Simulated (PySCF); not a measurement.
Gas-phase reaction: 2 Al + 2 CO ⇌ Al₂O₂ + 2 C

Method: PySCF energies plus ideal-gas RRHO corrections (1 bar). Table values come from the NASA 1993 polynomials. After a fit of one offset per element over all species, the range-separated, M06-2X, PBE0/def2-QZVP and CCSD(T)/def2-TZVPP enthalpies, where run, lie to one side of the table for Al₂O₂ (+36 kJ/mol): a fault of the table's entry, another state or a shared error of the levels is possible; this was not checked at source. † marks an energy on the PBE0/def2-TZVP geometry and frequencies; other levels use their own. 6-31G* has spherical d functions here. Open shells (unrestricted): Al (multiplicity 2), C (multiplicity 3); the rest are closed-shell singlets. Spin-orbit splitting is ignored; it lowers the true energy and changes the entropy of Al, C. B3LYP is the form with VWN-RPA correlation. Strong static correlation: Al₂O₂. The table's entry may be an old estimate for Al₂O₂ (not checked at source).

B3LYP/6-31G* gives ΔH°(298 K) = 671.7 kJ.

### Question
What does ωB97M-V/def2-TZVP† give, and where does the table lie?

### Answer
ωB97M-V/def2-TZVP†: 674.7 kJ. Table: 600.5 kJ.
